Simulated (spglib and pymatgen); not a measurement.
The cell below is in an arbitrary setting: basis, origin, orientation and order of atoms are not standard.

```cif
data_K4P4Pd4S16
_chemical_formula_sum 'K4 P4 Pd4 S16'
_space_group_name_H-M_alt 'P 1'
_space_group_IT_number 1
_cell_length_a 12.39035
_cell_length_b 13.86062
_cell_length_c 10.74041
_cell_angle_alpha 140.795
_cell_angle_beta 90.000
_cell_angle_gamma 116.549
loop_
_space_group_symop_operation_xyz
  'x, y, z'
loop_
_atom_site_label
_atom_site_type_symbol
_atom_site_fract_x
_atom_site_fract_y
_atom_site_fract_z
_atom_site_occupancy
K1 K 0.37548 0.31033 0.49279 1
K2 K 0.37548 0.31033 0.99279 1
K3 K 0.87548 0.31033 0.49279 1
K4 K 0.87548 0.31033 0.99279 1
P1 P 0.12654 0.31245 0.24491 1
P2 P 0.62654 0.81033 0.24279 1
P3 P 0.62442 0.30821 0.24067 1
P4 P 0.12442 0.81033 0.24279 1
Pd1 Pd 0.37548 0.81033 0.24279 1
Pd2 Pd 0.87548 0.81033 0.74279 1
Pd3 Pd 0.37548 0.81033 0.74279 1
Pd4 Pd 0.87548 0.81033 0.24279 1
S1 S 0.85852 0.52574 0.45820 1
S2 S 0.51802 0.09541 0.88146 1
S3 S 0.01802 0.81033 0.38920 1
S4 S 0.10785 0.55966 0.99212 1
S5 S 0.73294 0.81033 0.38920 1
S6 S 0.23294 0.52525 0.31130 1
S7 S 0.14311 0.09492 0.02738 1
S8 S 0.01802 0.81033 0.09638 1
S9 S 0.35852 0.06100 0.49346 1
S10 S 0.39244 0.55966 0.99212 1
S11 S 0.51802 0.09541 0.17428 1
S12 S 0.60785 0.52574 0.45820 1
S13 S 0.23294 0.52525 0.60412 1
S14 S 0.73294 0.81033 0.09638 1
S15 S 0.64311 0.06100 0.49346 1
S16 S 0.89244 0.09492 0.02738 1
```

Question: Reduce this cell to its standard setting and name the space group.

Answer: Tetragonal, point group 4/mmm, Pearson symbol tP28; the primitive cell holds 28 atoms. Sites, in one of the equivalent choices of origin:

Space group P4₂/mnm (No. 136); a = b = 8.761 Å, c = 10.740 Å, α = β = γ = 90.00°

```csv
atom,site,symmetry,x,y,z
K,4d,-4..,0.0000,0.5000,0.2500
P,4f,m.2m,0.2511,0.2511,0.0000
Pd,2a,m.mm,0.0000,0.0000,0.0000
Pd,2b,m.mm,0.0000,0.0000,0.5000
S,8j,..m,0.3575,0.3575,0.1464
S,8i,m..,0.0170,0.2676,0.0000
```

The structure is the DFT-relaxed one (GGA, GGA+U or r2SCAN) of Materials Project entry mp-866637. Worked out with spglib and pymatgen to 0.01 Å.
